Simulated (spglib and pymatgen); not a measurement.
SmEuCuS$_{3}$: a form to analyse

```cif
data_Cu4Eu4S12Sm4
_chemical_formula_sum 'Sm4 Eu4 Cu4 S12'
_space_group_name_H-M_alt 'Pnma'
_space_group_IT_number 62
_space_group_name_Hall '-P 2ac 2n'
_cell_length_a 10.53066
_cell_length_b 3.96491
_cell_length_c 12.80450
_cell_angle_alpha 90.000
_cell_angle_beta 90.000
_cell_angle_gamma 90.000
loop_
_atom_site_label
_atom_site_type_symbol
_atom_site_symmetry_multiplicity
_atom_site_Wyckoff_symbol
_atom_site_fract_x
_atom_site_fract_y
_atom_site_fract_z
_atom_site_occupancy
Sm1 Sm 4 c 0.01699 0.25000 0.73595 1
Eu1 Eu 4 c 0.28459 0.25000 0.49835 1
Cu1 Cu 4 c 0.23365 0.25000 0.22345 1
S1 S 4 c 0.05230 0.25000 0.11568 1
S2 S 4 c 0.39786 0.25000 0.09970 1
S3 S 4 c 0.24020 0.75000 0.32923 1
```

Compute the powder pattern for Co Kα radiation (λ = 1.79026 Å).

Simulated powder pattern, Co Kα, λ = 1.79026 Å (kinematic, ideal powder, no thermal factors, no anomalous dispersion; the 30 strongest lines at most, above 1 %, up to 2θ = 90°):

```json
[
 {"2θ (°)": "16.07", "d (Å)": "6.402", "I/Imax (%)": "16", "hkl": "(002)"},
 {"2θ (°)": "25.43", "d (Å)": "4.067", "I/Imax (%)": "95", "hkl": "(202)"},
 {"2θ (°)": "29.09", "d (Å)": "3.564", "I/Imax (%)": "35", "hkl": "(111)"},
 {"2θ (°)": "30.66", "d (Å)": "3.385", "I/Imax (%)": "11", "hkl": "(301)"},
 {"2θ (°)": "32.48", "d (Å)": "3.201", "I/Imax (%)": "53", "hkl": "(004)"},
 {"2θ (°)": "33.85", "d (Å)": "3.075", "I/Imax (%)": "67", "hkl": "(211)"},
 {"2θ (°)": "35.89", "d (Å)": "2.905", "I/Imax (%)": "25", "hkl": "(013)"},
 {"2θ (°)": "36.76", "d (Å)": "2.839", "I/Imax (%)": "27", "hkl": "(212)"},
 {"2θ (°)": "37.28", "d (Å)": "2.800", "I/Imax (%)": "100", "hkl": "(113)"},
 {"2θ (°)": "39.75", "d (Å)": "2.633", "I/Imax (%)": "41", "hkl": "(400)"},
 {"2θ (°)": "40.69", "d (Å)": "2.575", "I/Imax (%)": "29", "hkl": "(311)"},
 {"2θ (°)": "41.21", "d (Å)": "2.543", "I/Imax (%)": "77", "hkl": "(213)"},
 {"2θ (°)": "47.15", "d (Å)": "2.238", "I/Imax (%)": "31", "hkl": "(313)"},
 {"2θ (°)": "48.18", "d (Å)": "2.193", "I/Imax (%)": "15", "hkl": "(410)"},
 {"2θ (°)": "48.92", "d (Å)": "2.162", "I/Imax (%)": "11", "hkl": "(411)"},
 {"2θ (°)": "50.26", "d (Å)": "2.108", "I/Imax (%)": "11", "hkl": "(115)"},
 {"2θ (°)": "51.27", "d (Å)": "2.069", "I/Imax (%)": "15", "hkl": "(305)"},
 {"2θ (°)": "52.24", "d (Å)": "2.033", "I/Imax (%)": "30", "hkl": "(404)"},
 {"2θ (°)": "53.42", "d (Å)": "1.991", "I/Imax (%)": "36", "hkl": "(215)"},
 {"2θ (°)": "53.68", "d (Å)": "1.982", "I/Imax (%)": "39", "hkl": "(020)"},
 {"2θ (°)": "53.82", "d (Å)": "1.978", "I/Imax (%)": "27", "hkl": "(206)"},
 {"2θ (°)": "60.31", "d (Å)": "1.782", "I/Imax (%)": "20", "hkl": "(222)"},
 {"2θ (°)": "64.16", "d (Å)": "1.685", "I/Imax (%)": "17", "hkl": "(024)"},
 {"2θ (°)": "66.13", "d (Å)": "1.641", "I/Imax (%)": "15", "hkl": "(117)"},
 {"2θ (°)": "68.84", "d (Å)": "1.584", "I/Imax (%)": "16", "hkl": "(420)"},
 {"2θ (°)": "70.20", "d (Å)": "1.557", "I/Imax (%)": "22", "hkl": "(612)"},
 {"2θ (°)": "73.20", "d (Å)": "1.501", "I/Imax (%)": "11", "hkl": "(317)"},
 {"2θ (°)": "78.19", "d (Å)": "1.419", "I/Imax (%)": "19", "hkl": "(424)"},
 {"2θ (°)": "79.48", "d (Å)": "1.400", "I/Imax (%)": "18", "hkl": "(226)"},
 {"2θ (°)": "88.51", "d (Å)": "1.283", "I/Imax (%)": "15", "hkl": "(616)"}
]
```

Coordinates from mp-1190656 of the Materials Project (computed, not measured). By spglib and pymatgen, symprec 0.01 Å.
